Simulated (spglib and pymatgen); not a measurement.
**BW structure problem**

Space group Cmcm (No. 63); a = 3.1618 Å, b = 8.4822 Å, c = 3.0951 Å, α = β = γ = 90.00°

```csv
atom,site,symmetry,x,y,z
B,4c,m2m,0.0000,0.4390,0.2500
W,4c,m2m,0.0000,0.1446,0.2500
```

### Question
Compute the powder pattern for Fe Kα radiation (λ = 1.93735 Å).

### Answer
Simulated powder pattern, Fe Kα, λ = 1.93735 Å (kinematic, ideal powder, no thermal factors, no anomalous dispersion; the 30 strongest lines at most, above 1 %, up to 2θ = 90°):

| 2θ (°) | d (Å) | I/Imax (%) | hkl |
|---|---|---|---|
| 26.41 | 4.241 | 9.4 | (020) |
| 38.17 | 2.963 | 59 | (110) |
| 45.59 | 2.500 | 100 | (021) |
| 53.82 | 2.140 | 93 | (111) |
| 54.36 | 2.121 | 27 | (040) |
| 54.72 | 2.108 | 59 | (130) |
| 67.25 | 1.749 | 10 | (041) |
| 67.57 | 1.742 | 15 | (131) |
| 75.57 | 1.581 | 15 | (200) |
| 77.50 | 1.548 | 14 | (002) |
| 81.68 | 1.481 | 1.2 | (220) |
| 83.56 | 1.454 | 1.1 | (022) |
| 86.50 | 1.414 | 4.5 | (060) |
| 89.85 | 1.372 | 14 | (112) |

Coordinates from mp-1008487 of the Materials Project (computed, not measured). Worked out with spglib and pymatgen to 0.01 Å.
